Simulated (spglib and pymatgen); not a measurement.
**Nb$_{3}$SnS$_{6}$ in P6₃/mcm**

Space group P6₃/mcm (No. 193); a = b = 5.848 Å, c = 14.474 Å, α = β = 90.00°, γ = 120.00°

```
atom  site  symmetry       x       y       z
----  ----  --------  ------  ------  ------
Nb      2a      -62m  0.0000  0.0000  0.2500
Nb      4c      -6..  0.3333  0.6667  0.2500
Sn      2b      -3.m  0.0000  0.0000  0.0000
S      12k       ..m  0.3350  0.3350  0.6422
```

Problem. What layers does a cut along (110) meet, and what is the surface unit cell?

Solution. Surface mesh 10.130 Å × 14.474 Å, angle 90.0°, area 146.62 Å². The stacking repeats (up to a lateral shift) every 2.924 Å. Layers (atoms within 0.1 Å grouped), per mesh:

| layer | height (Å) | atoms | gap to next (Å) |
|---|---|---|---|
| 1 | 0.00 | S6 | 0.97 |
| 2 | 0.98 | Nb6 Sn2 | 0.97 |
| 3 | 1.95 | S6 | 0.97 |

Structure: Materials Project mp-9407, relaxed with DFT. Worked out with spglib and pymatgen to 0.01 Å.
